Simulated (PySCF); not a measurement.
Gas-phase reaction: MgCl₂ + Mg = 2 MgCl

Method: PySCF energies plus ideal-gas RRHO corrections (1 bar). The comparison is the NASA 1993 polynomial table, which mixes measured and estimated data. After a fit of one offset per element over all species, the range-separated, M06-2X, PBE0/def2-QZVP and CCSD(T)/def2-TZVPP enthalpies, where run, lie to one side of the table for MgCl (-24 kJ/mol): a fault of the table's entry, another state or a shared error of the levels is possible; this was not checked at source. † marks an energy on the PBE0/def2-TZVP geometry and frequencies; other levels use their own. MP2 and CCSD(T) freeze the core. Open shells (unrestricted): MgCl (multiplicity 2); the rest are closed-shell singlets. B3LYP is the form with VWN-RPA correlation. For Mg the outer core is correlated in a valence basis, which is rough. MP2 isn't extrapolated to the basis-set limit; its ΔH°(298 K) is 123.8 kJ in def2-SVP and 124.7 kJ in def2-TZVPP. CCSD(T) isn't extrapolated to the basis-set limit; its ΔH°(298 K) is 148.5 kJ in def2-SVP and 144.7 kJ in def2-TZVPP. The harmonic model lacks anharmonicity and excited electronic states, which grow with temperature; levels with a mode under 35 cm⁻¹ are left out. Soft modes under 120 cm⁻¹ make the harmonic entropy rough for MgCl₂. The table's entry may be an old estimate for MgCl₂, MgCl (not checked at source).

```csv
level,"ΔH°(298 K), kJ",minus table,"ΔG°(1800 K), kJ"
table,158.3,-,97.7
B3LYP/def2-TZVP†,137.6,-20.7,68.2
CCSD(T)/def2-SVP†,148.5,-9.8,79.2
MP2/def2-SVP†,123.8,-34.5,54.4
PBE/def2-SVP,128.1,-30.2,58.4
PBE/def2-TZVP†,125.9,-32.4,56.6
PBE0/def2-QZVP†,122.5,-35.8,53.2
r2SCAN/def2-TZVP†,108.0,-50.3,38.7
```
